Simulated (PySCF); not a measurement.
Gas-phase reaction: GaH + 2 OH ⇌ GaH3 + O2

Computed with PySCF (xtb for GFN2) and rigid-rotor harmonic-oscillator thermochemistry at 1 bar. † marks an energy on the PBE0/def2-TZVP geometry and frequencies; other levels use their own. 6-31G* has spherical d functions here. Open shells (unrestricted): OH (multiplicity 2, electronic degeneracy 4), O2 (multiplicity 3); the rest are closed-shell singlets. GFN2 has no spin-polarisation term. Spin-orbit splitting is ignored; it lowers the true energy and changes the entropy of OH. Ga: all electrons, no relativistic terms. GaH, GaH3: computed as isolated molecules; such fragments, hydroxides, amides, oligomers or adducts are transient or little studied in the gas. The harmonic model lacks anharmonicity and excited electronic states, which grow with temperature; levels with a mode under 35 cm⁻¹ are left out.

```
level              ΔE electronic, kJ  ΔH°(298 K), kJ  ΔS°(298 K), J/K  ΔG°(2500 K), kJ
-----------------  -----------------  --------------  ---------------  ---------------
GFN2-xTB                        -120            -124             -144              233
HF/6-31G*                        -35             -37             -145              330
M06-2X/def2-TZVP†               -155            -157             -144              205
PBE/def2-TZVP†                  -210            -211             -144              151
PBE0/def2-QZVP†                 -165            -167             -144              196
```
ΔH° is lowest at PBE/def2-TZVP† and highest at HF/6-31G*. No reference value is set beside these.
